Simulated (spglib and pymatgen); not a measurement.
# SiOs in P2₁3

Space group P2₁3 (No. 198); a = 4.766 Å, b = 4.766 Å, c = 4.766 Å, α = 90.00°, β = 90.00°, γ = 90.00°

```csv
atom,site,symmetry,x,y,z
Si,4a,.3.,0.8352,0.8352,0.8352
Os,4a,.3.,0.1228,0.1228,0.1228
```

In the conventional cell, repeated periodically, the Os atom at (0.1228, 0.1228, 0.1228) of the first cell is removed; no atom relaxes.

**Question.** Which space group has the crystal after this change?

**Answer.** Trigonal, point group 3 (order 3, from 12), Pearson symbol hR7. Sites in one of the equivalent settings:

Space group R3, hexagonal axes (No. 146); a = b = 6.740 Å, c = 8.255 Å, α = β = 90.00°, γ = 120.00°

| atom | site | symmetry | x | y | z |
|---|---|---|---|---|---|
| Si | 9b | 1 | 0.1098 | 0.3902 | 0.0549 |
| Si | 3a | 3. | 0.0000 | 0.0000 | 0.8352 |
| Os | 9b | 1 | 0.3304 | 0.4152 | 0.2924 |

The structure is the DFT-relaxed one (GGA, GGA+U or r2SCAN) of Materials Project entry mp-2488. Worked out with spglib and pymatgen to 0.01 Å.
